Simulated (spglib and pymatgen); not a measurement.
**Tm$_{2}$Te$_{4}$O$_{11}$: one structure**

Space group C2/c (No. 15); a = 12.258 Å, b = 5.064 Å, c = 15.980 Å, α = γ = 90.00°, β = 105.80°

```json
[
 {"atom": "Tm", "site": "8f", "symmetry": "1", "x": "0.1191", "y": "0.2504", "z": "0.0362"},
 {"atom": "Te", "site": "8f", "symmetry": "1", "x": "0.1268", "y": "0.2820", "z": "0.3741"},
 {"atom": "Te", "site": "8f", "symmetry": "1", "x": "0.3775", "y": "0.2184", "z": "0.3019"},
 {"atom": "O", "site": "8f", "symmetry": "1", "x": "0.1471", "y": "0.0581", "z": "0.1657"},
 {"atom": "O", "site": "8f", "symmetry": "1", "x": "0.0236", "y": "0.5771", "z": "0.0943"},
 {"atom": "O", "site": "8f", "symmetry": "1", "x": "0.2922", "y": "0.0471", "z": "0.0525"},
 {"atom": "O", "site": "4e", "symmetry": "2", "x": "0.0000", "y": "0.1510", "z": "0.7500"},
 {"atom": "O", "site": "8f", "symmetry": "1", "x": "0.0699", "y": "0.1053", "z": "0.4559"},
 {"atom": "O", "site": "8f", "symmetry": "1", "x": "0.2535", "y": "0.0626", "z": "0.3738"}
]
```

Primitive lattice vectors (Å):
```
 6.1291  -2.5319   0.0000
 6.1291   2.5319   0.0000
-4.3516   0.0000  15.3757
```

Problem. Compute the reciprocal basis b1, b2, b3 (a_i·b_j = 2π δ_ij).

Solution. rows in 1/Å:
```
 0.5126  -1.2408   0.1451
 0.5126   1.2408   0.1451
 0.0000   0.0000   0.4086
```

Zone volume 0.5198 Å⁻³.

Problem. How many irreducible k-points remain of a Γ-centred 10×10×3 mesh, with time reversal?

Solution. 86 of 300.

Coordinates from mp-557354 of the Materials Project (computed, not measured). By spglib and pymatgen, symprec 0.01 Å.
